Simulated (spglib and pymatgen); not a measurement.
## K₂GdF₅ structure problem

```cif
data_F20Gd4K8
_chemical_formula_sum 'K8 Gd4 F20'
_space_group_name_H-M_alt 'Pnma'
_space_group_IT_number 62
_space_group_name_Hall '-P 2ac 2n'
_cell_length_a 10.71999
_cell_length_b 7.36193
_cell_length_c 6.57288
_cell_angle_alpha 90.000
_cell_angle_beta 90.000
_cell_angle_gamma 90.000
loop_
_atom_site_label
_atom_site_type_symbol
_atom_site_symmetry_multiplicity
_atom_site_Wyckoff_symbol
_atom_site_fract_x
_atom_site_fract_y
_atom_site_fract_z
_atom_site_occupancy
K1 K 8 d 0.17108 0.00350 0.96510 1
Gd1 Gd 4 c 0.00378 0.25000 0.43326 1
F1 F 4 c 0.01097 0.25000 0.09476 1
F2 F 8 d 0.07845 0.53483 0.34969 1
F3 F 4 c 0.17144 0.25000 0.63417 1
F4 F 4 c 0.30262 0.25000 0.16599 1
```

Q: Which lines does a powder of this crystal give with Cu Kα radiation (λ = 1.54184 Å)?

A: Simulated powder pattern, Cu Kα, λ = 1.54184 Å (kinematic, ideal powder, no thermal factors, no anomalous dispersion; the 30 strongest lines at most, above 1 %, up to 2θ = 90°):

```tsv
2θ (°)	d (Å)	I/Imax (%)	hkl
15.82	5.603	100	(101)
16.54	5.360	51	(200)
18.09	4.903	27	(011)
24.18	3.681	13	(020)
24.61	3.618	23	(211)
27.13	3.286	28	(002)
28.43	3.139	64	(301)
29.02	3.077	84	(121)
29.44	3.034	51	(220)
30.94	2.890	22	(112)
33.44	2.680	9.2	(400)
37.64	2.390	11	(122)
38.27	2.352	13	(411)
39.20	2.298	16	(312)
40.46	2.229	40	(222)
41.69	2.167	31	(420)
43.08	2.100	14	(013)
46.44	1.955	29	(213)
46.98	1.934	12	(132)
49.53	1.840	19	(040)
50.45	1.809	13	(422)
51.12	1.787	10	(600)
51.23	1.783	30	(521)
52.32	1.749	8.8	(141)
55.60	1.653	16	(413)
58.10	1.588	17	(341)
58.16	1.586	10	(114)
59.09	1.563	14	(233)
63.59	1.463	8.7	(314)
67.08	1.395	8.6	(433)
```

Structure: Materials Project mp-642655, relaxed with DFT. Analysis: spglib and pymatgen, 0.01 Å.
